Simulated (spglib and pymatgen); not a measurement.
```cif
data_Cu4O6Sr2
_chemical_formula_sum 'Sr2 Cu4 O6'
_space_group_name_H-M_alt 'Pmmn :1'
_space_group_IT_number 59
_space_group_name_Hall 'P 2 2ab -1ab'
_cell_length_a 4.07131
_cell_length_b 10.91203
_cell_length_c 3.72766
_cell_angle_alpha 90.000
_cell_angle_beta 90.000
_cell_angle_gamma 90.000
loop_
_space_group_symop_operation_xyz
  'x, y, z'
  '-x, -y, z'
  'x+1/2, -y+1/2, -z'
  '-x+1/2, y+1/2, -z'
  '-x+1/2, -y+1/2, -z'
  'x+1/2, y+1/2, -z'
  '-x, y, z'
  'x, -y, z'
loop_
_atom_site_label
_atom_site_type_symbol
_atom_site_symmetry_multiplicity
_atom_site_Wyckoff_symbol
_atom_site_fract_x
_atom_site_fract_y
_atom_site_fract_z
_atom_site_occupancy
Sr1 Sr 2 a 0.00000 0.00000 0.36659 1
Cu1 Cu 4 e 0.00000 0.33500 0.10482 1
O1 O 4 e 0.50000 0.32655 0.08489 1
O2 O 2 b 0.00000 0.50000 0.27040 1
```

**Question.** How many optical modes are there at Γ, of which symmetry, and which show in IR and Raman spectra?

**Answer.** Point group mmm, 12 atoms in the primitive cell, 36 modes. Γ = 6Ag + 2B1g + 4B2g + 6B3g + 2Au + 6B1u + 6B2u + 4B3u. Acoustic: B1u + B2u + B3u. IR active: 5B1u + 5B2u + 3B3u. Raman active: 6Ag + 2B1g + 4B2g + 6B3g. Silent: 2Au. (Labels as in phonopy's character tables, standard setting.)

Coordinates from mp-753181 of the Materials Project (computed, not measured). By spglib and pymatgen, symprec 0.01 Å.
